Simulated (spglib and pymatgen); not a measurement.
Space group Immm (No. 71); a = 4.1570 Å, b = 8.4464 Å, c = 15.8178 Å, α = β = γ = 90.00°

| atom | site | symmetry | x | y | z |
|---|---|---|---|---|---|
| Dy | 4j | mm2 | 0.5000 | 0.0000 | 0.2046 |
| Dy | 4h | m2m | 0.5000 | 0.2396 | 0.0000 |
| Ni | 8l | m.. | 0.0000 | 0.2507 | 0.1486 |
| Ge | 8l | m.. | 0.0000 | 0.1580 | 0.3045 |
| Ge | 4j | mm2 | 0.0000 | 0.5000 | 0.0795 |
| Ge | 4i | mm2 | 0.0000 | 0.0000 | 0.0772 |

The cell is strained by -3 % along [110]; perpendicular directions and fractional coordinates are kept.

### Question
Which space group has the crystal after this change?

### Answer
Monoclinic, point group 2/m (order 4, from 8), Pearson symbol mS32. (No energy is implied.) Sites in one of the equivalent settings:

Space group C2/m (No. 12); a = 9.132 Å, b = 15.818 Å, c = 4.133 Å, α = γ = 90.00°, β = 115.52°

```tsv
atom	site	symmetry	x	y	z
Dy	4h	2	0.5000	0.2954	0.5000
Dy	4i	m	0.2604	0.5000	0.2604
Ni	8j	1	0.2507	0.1486	0.2507
Ge	8j	1	0.1580	0.3045	0.1580
Ge	4h	2	0.5000	0.0795	0.5000
Ge	4g	2	0.0000	0.0772	0.0000
```

Coordinates from mp-638084 of the Materials Project (computed, not measured). Worked out with spglib and pymatgen to 0.01 Å.
